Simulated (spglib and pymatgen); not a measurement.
PrB2HF10: one structure

Space group P2₁/m (No. 11); a = 7.1403 Å, b = 5.9322 Å, c = 8.8610 Å, α = 90.00°, β = 112.33°, γ = 90.00°

| atom | site | symmetry | x | y | z |
|---|---|---|---|---|---|
| Pr | 2e | m | 0.7682 | 0.2500 | 0.3421 |
| B | 2e | m | 0.2523 | 0.2500 | 0.9511 |
| B | 2e | m | 0.4183 | 0.7500 | 0.3061 |
| H | 2e | m | 0.0706 | 0.2500 | 0.1497 |
| F | 2e | m | 0.0756 | 0.2500 | 0.9868 |
| F | 2e | m | 0.4244 | 0.2500 | 0.0983 |
| F | 2e | m | 0.3353 | 0.7500 | 0.1390 |
| F | 4f | 1 | 0.2530 | 0.0559 | 0.8581 |
| F | 2e | m | 0.0648 | 0.2500 | 0.2584 |
| F | 2e | m | 0.2706 | 0.7500 | 0.3776 |
| F | 4f | 1 | 0.4547 | 0.0547 | 0.6342 |
| F | 2c | -1 | 0.0000 | 0.0000 | 0.5000 |

Q: Compute the powder pattern for Cu Kα radiation (λ = 1.54184 Å).

A: Simulated powder pattern, Cu Kα, λ = 1.54184 Å (kinematic, ideal powder, no thermal factors, no anomalous dispersion; the 30 strongest lines at most, above 1 %, up to 2θ = 90°):

```
2θ (°)  d (Å)  I/Imax (%)       hkl
------  -----  ----------  --------
10.79   8.196          38     (001)
13.65   6.486         100  (-1 0 1)
18.46   4.806          54     (011)
20.12   4.413          98     (110)
20.22   4.392          39     (101)
20.29   4.377          25  (-1 1 1)
20.72   4.288          37  (-1 0 2)
25.23   3.530          96     (111)
25.63   3.475          47  (-1 1 2)
26.43   3.372          40     (012)
27.00   3.302          21     (200)
29.20   3.058          26  (-2 1 1)
30.13   2.966          36     (020)
31.44   2.846          50  (-2 1 2)
32.78   2.732          18     (003)
33.92   2.643          21  (-1 1 3)
36.85   2.439          18  (-1 2 2)
38.08   2.363          19  (-3 0 1)
40.90   2.207          21     (220)
42.82   2.112          26     (122)
43.14   2.097          22     (113)
43.86   2.064          29     (310)
43.97   2.059          20     (212)
44.61   2.031          29  (-3 1 3)
44.96   2.016          18  (-2 1 4)
45.12   2.010          24     (023)
45.18   2.007          30     (221)
45.83   1.980          32  (-2 2 3)
47.29   1.922          16     (031)
48.03   1.894          21     (130)
```

Coordinates from mp-861500 of the Materials Project (computed, not measured). By spglib and pymatgen, symprec 0.01 Å.
